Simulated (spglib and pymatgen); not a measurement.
**CaGa$_{3}$Ni$_{2}$ in Cmcm**

```cif
data_Ca4Ga12Ni8
_chemical_formula_sum 'Ca4 Ga12 Ni8'
_space_group_name_H-M_alt 'Cmcm'
_space_group_IT_number 63
_space_group_name_Hall '-C 2c 2'
_cell_length_a 9.78606
_cell_length_b 7.77098
_cell_length_c 5.09694
_cell_angle_alpha 90.000
_cell_angle_beta 90.000
_cell_angle_gamma 90.000
loop_
_atom_site_label
_atom_site_type_symbol
_atom_site_symmetry_multiplicity
_atom_site_Wyckoff_symbol
_atom_site_fract_x
_atom_site_fract_y
_atom_site_fract_z
_atom_site_occupancy
Ca1 Ca 4 c 0.00000 0.34261 0.25000 1
Ga1 Ga 8 g 0.30966 0.22172 0.25000 1
Ga2 Ga 4 c 0.00000 0.05562 0.75000 1
Ni1 Ni 8 e 0.20767 0.00000 0.00000 1
```

Question: Decompose the zone-centre vibrations into irreducible representations and say which are IR or Raman active.

Answer: Point group mmm, 12 atoms in the primitive cell, 36 modes. Γ = 5Ag + 6B1g + 3B2g + 4B3g + 2Au + 5B1u + 6B2u + 5B3u. Acoustic: B1u + B2u + B3u. IR active: 4B1u + 5B2u + 4B3u. Raman active: 5Ag + 6B1g + 3B2g + 4B3g. Silent: 2Au. (Labels as in phonopy's character tables, standard setting.)

Question: State what symmetry allows for the dielectric, piezoelectric and elastic tensors.

Answer: 
* **Point group**: mmm
* **Centre of inversion**: yes
* **Chiral (Sohncke) group**: no
* **Spontaneous polarisation**: forbidden
* **Dielectric tensor**: 3 independent; non-zero ε11, ε22, ε33
* **Piezoelectric tensor**: all zero
* **Elastic tensor**: 9 independent; non-zero C11, C12, C13, C22, C23, C33, C44, C55, C66

(Cartesian frame: a along x, b in the xy plane; Voigt indices.)

Coordinates from mp-11431 of the Materials Project (computed, not measured). (spglib and pymatgen; tolerance 0.01 Å.)
